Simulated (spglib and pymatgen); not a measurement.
Space group P2₁/c (No. 14); a = 5.349 Å, b = 12.873 Å, c = 10.063 Å, α = γ = 90.00°, β = 122.10°

| atom | site | symmetry | x | y | z |
|---|---|---|---|---|---|
| Hf | 4e | 1 | 0.4007 | 0.3518 | 0.1589 |
| P | 4e | 1 | 0.0704 | 0.0267 | 0.3042 |
| P | 4e | 1 | 0.8154 | 0.1905 | 0.0670 |
| O | 4e | 1 | 0.1148 | 0.2323 | 0.1137 |
| O | 4e | 1 | 0.6723 | 0.2533 | 0.1354 |
| O | 4e | 1 | 0.1222 | 0.4510 | 0.1759 |
| O | 4e | 1 | 0.6828 | 0.4727 | 0.1992 |
| O | 4e | 1 | 0.3842 | 0.8227 | 0.1075 |
| O | 4e | 1 | 0.1813 | 0.1141 | 0.4224 |
| O | 4e | 1 | 0.8616 | 0.0760 | 0.1350 |

Decompose the zone-centre vibrations into irreducible representations and say which are IR or Raman active.

Point group 2/m, 40 atoms in the primitive cell, 120 modes. Γ = 30Ag + 30Bg + 30Au + 30Bu. Acoustic: Au + 2Bu. IR active: 29Au + 28Bu. Raman active: 30Ag + 30Bg. Silent: none. (Labels as in phonopy's character tables, standard setting.)

Which tensor components does the point group allow?


- Point group = 2/m
- Centre of inversion = yes
- Chiral (Sohncke) group = no
- Spontaneous polarisation = forbidden
- Dielectric tensor = 4 independent; non-zero ε11, ε22, ε33, ε13
- Piezoelectric tensor = all zero
- Elastic tensor = 13 independent; non-zero C11, C12, C13, C15, C22, C23, C25, C33, C35, C44, C46, C55, C66

(Cartesian frame: b along y, a along x; Voigt indices.)

The structure is the DFT-relaxed one (GGA, GGA+U or r2SCAN) of Materials Project entry mp-768745. Worked out with spglib and pymatgen to 0.01 Å.
